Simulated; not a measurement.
H2AlBF, SMILES `[BH2][Al-][F]` (near-degenerate triplet) (charge -1, multiplicity 3). This triplet lies within 0.05 eV of the relaxed singlet at the level B3LYP/aug-cc-pVTZ // PBE0-D3(BJ)/def2-TZVPD.

These are LDA/aug-cc-pVTZ // PBE0-D3(BJ)/def2-TZVPD values and carry that method's errors.

Input for the program:
```yaml
crystal:
  periodic: [false, false, false]
  atoms:
    - { symbol: B, position_ang: [-0.817642, -0.020447, -0.009465] }
    - { symbol: Al, position_ang: [1.137113, -0.689136, -0.009647] }
    - { symbol: F, position_ang: [2.492708, 0.351497, 0.038083] }
    - { symbol: H, position_ang: [-1.075205, 1.164566, 0.025557] }
    - { symbol: H, position_ang: [-1.736974, -0.806481, -0.044529] }
basis:
  gaussian: { orbitals: aug-cc-pVTZ }
hamiltonian:
  xc: lda
total_charge: -1
magnetization:
  spin_polarized: true
  initial_magnetization: 2
```

Output:

```
Functional definition: SPW92
921 factors; their error is unknown
mean field evaluation 1: about -9930.0064 eV, gradient 8.4e1 eV
mean field evaluation 2: about -9699.7337 eV, gradient 1.7e2 eV
mean field evaluation 4: about -9929.6912 eV, gradient 5.8e1 eV
mean field evaluation 8: about -9971.1222 eV, gradient 5.2e-1 eV
mean field evaluation 16: about -9971.1012 eV, gradient 5.7e-4 eV
mean field -9971.10122490 eV, -366.4312113600 hartree, gradient 3.7e-5 eV, S^2 2.002388; 1 other end points of the search recorded, 0 dependent functions left out
reference -9971.10128327 eV, -366.4312135048 hartree; 16, 14 occupied and 172, 174 virtual orbitals, 921 factors
Total energy: -9971.10128327 eV, -366.4312135048 hartree
```
